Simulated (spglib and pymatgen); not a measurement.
```yaml
crystal:
  lattice:
    - [-2.20099, 2.20099, 5.14075]
    - [2.20099, -2.20099, 5.14075]
    - [2.20099, 2.20099, -5.14075]
  atoms:
    - { symbol: Sr, position: [0.00000, 0.00000, 0.00000] }
    - { symbol: Ge, position: [0.62971, 0.62971, 0.00000] }
    - { symbol: Ge, position: [0.37029, 0.37029, 0.00000] }
    - { symbol: Pd, position: [0.25000, 0.75000, 0.50000] }
    - { symbol: Pd, position: [0.75000, 0.25000, 0.50000] }
```

Task: Give the reciprocal lattice vectors (with 2π) and the volume of the Brillouin zone.

Result: rows in 1/Å:
```
0.0000  1.4274  0.6111
1.4274  0.0000  0.6111
1.4274  1.4274  0.0000
```

Zone volume 2.490 Å⁻³.

Task: How many irreducible k-points remain of a Γ-centred 7×7×7 mesh, with time reversal?

Result: 40 of 343.

Coordinates from mp-978986 of the Materials Project (computed, not measured). Worked out with spglib and pymatgen to 0.01 Å.
